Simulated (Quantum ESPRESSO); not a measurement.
Quantum ESPRESSO 7.5 runs on several systems. Levels: (1) DFT, PBE, plane waves, SSSP 1.1.2 efficiency PBE; (2) DFT, PBE, plane waves, PseudoDojo 0.5 standard norm-conserving PBE (local tails restored to the Coulomb form). Common settings: task = scf, tprnfor = true, tstress = false, diagonalization = david (default), mixing_mode = plain (default), mixing_beta = 0.7 (default), mixing_ndim = 8 (default).

One run each, counts alone.

| no. | system | kind | level | k_points | ecutwfc | ecutrho | occupations | smearing | degauss | conv_thr | cell edges (Å) | k-points computed | bands | electrons | layout | SCF iterations |
|---|---|---|---|---|---|---|---|---|---|---|---|---|---|---|---|---|
| 1 | fcc Al, atoms displaced (Al8), 8 atoms | metal, bulk | (1) | 5×5×5 | 45 Ry | 360 Ry | smearing | mv | 0.02 Ry | 8e-09 Ry | 5.7×5.7×5.7 | 63 | 16 | 24 | 8 ranks | 9 |
| 2 | Al(111) slab of 5 layers, 1x1, atoms displaced (Al5), unrelaxed, 5 atoms | metal, slab or sheet | (1) | 12×12×1 | 45 Ry | 360 Ry | smearing | mv | 0.02 Ry | 5e-09 Ry | 2.9×2.9×18.4, vacuum 9 | 74 | 12 | 15 | 8 ranks | 16 |
| 3 | graphene sheet, 2x2, atoms displaced (C8), 8 atoms | group-14 elements, slab or sheet | (2) | 4×4×1 | 82 Ry | 328 Ry | smearing | mv | 0.02 Ry | 8e-09 Ry | 4.9×4.9×10.0, vacuum 10 | 10 | 20 | 32 | 8 ranks | 10 |
| 4 | diamond-structure Si with 4 P on Si sites, atoms displaced (P4Si12), unrelaxed at the host's lattice constant, 16 atoms | compound, bulk | (1) | 2×2×2 | 45 Ry | 360 Ry | smearing | gaussian | 0.005 Ry | 1.6e-08 Ry | 7.7×7.7×7.7 | 8 | 41 | 68 | 8 ranks | 12 |
| 5 | WS2 sheet, 2x2, atoms displaced (W4S8), 12 atoms | compound, slab or sheet | (2) | 3×3×1 | 74 Ry | 296 Ry | fixed | not set | not set | 1.2e-08 Ry | 6.3×6.3×13.1, vacuum 10 | 5 | 52 | 104 | 8 ranks | 17 |
| 6 | rock-salt NiO (type II order), antiferromagnetic (Ni4O4), 8 atoms, spin-polarised from an antiferromagnetic start (nspin = 2, starting_magnetization ±0.2 on Ni) | compound, bulk, spin-polarised | (1) | 3×5×5 | 45 Ry | 360 Ry | smearing | gaussian | 0.005 Ry | 8e-09 Ry | 10.2×5.1×5.1 | 24 | 58 | 96 | 8 ranks | 21 |
| 7 | bcc Fe (Fe8), 8 atoms, spin-polarised from a ferromagnetic start (nspin = 2, starting_magnetization 0.3 on Fe) | metal, bulk, spin-polarised | (1) | 3×3×3 | 45 Ry | 360 Ry | smearing | mv | 0.02 Ry | 8e-09 Ry | 5.0×5.0×5.0 | 4 | 77 | 128 | 8 ranks | 15 |

Changes, each made alone in every run:
A. mixing_mode: plain (default) → TF
B. mixing_beta: 0.7 (default) → 0.1

Q: Predict, system by system, whether each change lowers, keeps or raises the SCF iterations (bar: a quarter, and three at the least).

A: 
- A helps for 6 and costs for 3, 5; within the bar: 1, 2, 4, 7.
- B helps for no system and costs for 1, 2, 3, 4, 5, 7; within the bar: 6.

```tsv
no.	before	A (ratio)	B (ratio)
1	9	11 (1.2)	15 (1.7)
2	16	13 (0.81)	21 (1.3)
3	10	14 (1.4)	15 (1.5)
4	12	10 (0.83)	19 (1.6)
5	17	35 (2.1)	39 (2.3)
6	21	15 (0.71)	21 (1.0)
7	15	13 (0.87)	50 (3.3)
```

Pairs with a ratio agree in their result (bars such as 1.0 meV/atom in energy, 0.020 μB/atom in absolute magnetization).
